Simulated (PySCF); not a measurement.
Gas-phase reaction: Cu₂ + I₂ → 2 CuI

Computed with PySCF (xtb for GFN2) and rigid-rotor harmonic-oscillator thermochemistry at 1 bar. † marks an energy on the PBE0/def2-TZVP geometry and frequencies; other levels use their own. MP2 freezes the core. All species are closed-shell singlets. I: scalar-relativistic def2 core potential, no spin-orbit coupling. Cu: all electrons, no relativistic terms. MP2 isn't extrapolated to the basis-set limit; its ΔH°(298 K) is -279.6 kJ in def2-SVP and -239.2 kJ in def2-TZVPP. The harmonic model lacks anharmonicity and excited electronic states, which grow with temperature; levels with a mode under 35 cm⁻¹ are left out.

ΔH° and ΔS° at 298 K: BLYP/def2-TZVP† -154 kJ, 10 J/K; GFN2-xTB -118 kJ, 12 J/K; HF/def2-TZVP† -290 kJ, 10 J/K; MP2/def2-SVP† -280 kJ, 10 J/K; PBE/def2-SVP -189 kJ, 10 J/K.

Q: With the heat capacities included, give log10 K (1 bar) at 1000, 1400, 1800, 2000, 2500 K from BLYP/def2-TZVP†, GFN2-xTB, HF/def2-TZVP†, MP2/def2-SVP†, PBE/def2-SVP.

A: 
```json
[
 {"T (K)": "1000", "BLYP/def2-TZVP†": "8.5", "GFN2-xTB": "6.8", "HF/def2-TZVP†": "15.6", "MP2/def2-SVP†": "15.1", "PBE/def2-SVP": "10.4"},
 {"T (K)": "1400", "BLYP/def2-TZVP†": "6.2", "GFN2-xTB": "5.0", "HF/def2-TZVP†": "11.3", "MP2/def2-SVP†": "10.9", "PBE/def2-SVP": "7.6"},
 {"T (K)": "1800", "BLYP/def2-TZVP†": "5.0", "GFN2-xTB": "4.1", "HF/def2-TZVP†": "8.9", "MP2/def2-SVP†": "8.6", "PBE/def2-SVP": "6.0"},
 {"T (K)": "2000", "BLYP/def2-TZVP†": "4.5", "GFN2-xTB": "3.7", "HF/def2-TZVP†": "8.1", "MP2/def2-SVP†": "7.8", "PBE/def2-SVP": "5.4"},
 {"T (K)": "2500", "BLYP/def2-TZVP†": "3.7", "GFN2-xTB": "3.1", "HF/def2-TZVP†": "6.6", "MP2/def2-SVP†": "6.3", "PBE/def2-SVP": "4.5"}
]
```
